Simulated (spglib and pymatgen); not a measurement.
**Y2MgCu2 structure problem**

```cif
data_Cu4Mg2Y4
_chemical_formula_sum 'Y4 Mg2 Cu4'
_space_group_name_H-M_alt 'P4/mbm'
_space_group_IT_number 127
_space_group_name_Hall '-P 4 2ab'
_cell_length_a 7.63252
_cell_length_b 7.63252
_cell_length_c 3.69752
_cell_angle_alpha 90.000
_cell_angle_beta 90.000
_cell_angle_gamma 90.000
loop_
_atom_site_label
_atom_site_type_symbol
_atom_site_symmetry_multiplicity
_atom_site_Wyckoff_symbol
_atom_site_fract_x
_atom_site_fract_y
_atom_site_fract_z
_atom_site_occupancy
Y1 Y 4 h 0.17063 0.32937 0.50000 1
Mg1 Mg 2 a 0.00000 0.00000 0.00000 1
Cu1 Cu 4 g 0.37815 0.12185 0.00000 1
```

### Question
List the strongest reflections for Mo Kα radiation (λ = 0.71073 Å).

### Answer
Simulated powder pattern, Mo Kα, λ = 0.71073 Å (kinematic, ideal powder, no thermal factors, no anomalous dispersion; the 30 strongest lines at most, above 1 %, up to 2θ = 45°):

```
2θ (°)  d (Å)  I/Imax (%)    hkl
------  -----  ----------  -----
7.55    5.397          23  (110)
10.69   3.816         6.0  (200)
11.95   3.413         2.8  (210)
15.13   2.699         3.6  (220)
15.38   2.656          18  (201)
16.29   2.508         100  (211)
16.93   2.414          27  (310)
19.33   2.117         7.9  (320)
21.47   1.908         7.7  (400)
22.14   1.851         9.5  (410)
22.16   1.849          12  (002)
22.31   1.837         6.6  (321)
22.79   1.799         8.7  (330)
24.79   1.655          11  (411)
25.38   1.618         5.8  (331)
28.02   1.468          13  (312)
29.57   1.392         4.2  (322)
29.68   1.387         7.8  (511)
30.54   1.349         2.7  (440)
31.05   1.328         4.8  (402)
31.15   1.323          12  (521)
31.53   1.308         6.5  (412)
32.00   1.289         6.1  (332)
33.48   1.234         5.3  (531)
34.37   1.203         3.1  (601)
35.70   1.159         9.3  (213)
36.09   1.147         2.6  (621)
36.51   1.135         2.8  (541)
39.63   1.048         3.9  (720)
44.93   0.930         3.4  (523)
```

Coordinates from mp-4901 of the Materials Project (computed, not measured). (spglib and pymatgen; tolerance 0.01 Å.)
